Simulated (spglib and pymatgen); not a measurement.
**Sr structure problem**

This cell was written in a non-standard basis with a shifted origin.

```xyz
1
Lattice="-2.4022 2.4022 -2.4022 -4.8044 0.0000 0.0000 0.0000 0.0000 4.8044" Properties=species:S:1:pos:R:3 pbc="T T T"
Sr    -4.1002     0.2680     1.7431
```

**Question.** What is the symmetry of this crystal? Give space group, standard cell and sites.

**Answer.** Cubic, point group m-3m, Pearson symbol cI2, bcc (W type) structure; the primitive cell holds 1 atom. Sites, in one of the equivalent choices of origin:

Space group Im-3m (No. 229); a = b = c = 4.804 Å, α = β = γ = 90.00°

```
atom  site  symmetry       x       y       z
----  ----  --------  ------  ------  ------
Sr      2a      m-3m  0.0000  0.0000  0.0000
```

Coordinates from mp-95 of the Materials Project (computed, not measured). By spglib and pymatgen, symprec 0.01 Å.
